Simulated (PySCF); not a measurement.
Gas-phase reaction: 2 CH3CF3 + H2 = C2F6 + 2 CH4

Method: PySCF energies plus ideal-gas RRHO corrections (1 bar). † marks an energy on the PBE0/def2-TZVP geometry and frequencies; other levels use their own. MP2 freezes the core. 6-31G* has spherical d functions here. All species are closed-shell singlets. B3LYP is the form with VWN-RPA correlation. MP2 isn't extrapolated to the basis-set limit; its ΔH°(298 K) is 7.2 kJ in def2-SVP and 13.7 kJ in def2-TZVPP. The harmonic model lacks anharmonicity and excited electronic states, which grow with temperature; levels with a mode under 35 cm⁻¹ are left out. Internal rotation in CH3CF3, C2F6 is treated as a harmonic vibration of one conformer, which makes the entropy rough.

```csv
level,"ΔE electronic, kJ","ΔH°(298 K), kJ","ΔS°(298 K), J/K","ΔG°(1400 K), kJ"
B3LYP/6-31G*,-16,-4,5,2
BLYP/def2-TZVP†,-6,6,1,18
HF/def2-TZVP†,-8,4,1,17
MP2/def2-TZVPP†,2,14,1,26
PBE/def2-SVP,-8,4,4,11
PBE0/def2-QZVP†,-2,10,1,22
PBE0/def2-TZVP,-2,10,1,22
ωB97M-V/def2-TZVP†,0,12,1,24
ωB97X-V/def2-TZVP†,1,13,1,25
```
ΔH° is lowest at B3LYP/6-31G* and highest at MP2/def2-TZVPP†. No reference value is set beside these.
